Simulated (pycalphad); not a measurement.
All values are pycalphad results on the COST 507 light-alloy database (1999) (1 atm), not direct measurements. The data set is of 1999 and partly superseded. Phase fractions are per mole of atoms. Kinetics are ignored, which matters at the lower temperatures.

Give the equilibrium state of Ti-4.3Fe (at.%) at 630 K.

HCP_A3, fraction 0.914, with <0.01 Fe at.%; FETI, fraction 0.086, with 50.0 Fe at.%.

Give the equilibrium state of Ti-4.3Fe (at.%) at 1750 K.

BCC_A2, fraction 0.941, with 3.9 Fe at.%; LIQUID, fraction 0.059, with 10.0 Fe at.%.

Database names, with the compositions (at.%) that they take in these runs: FETI: Ti 50 Fe 50. BCC_A2 is bcc; HCP_A3 is hcp.
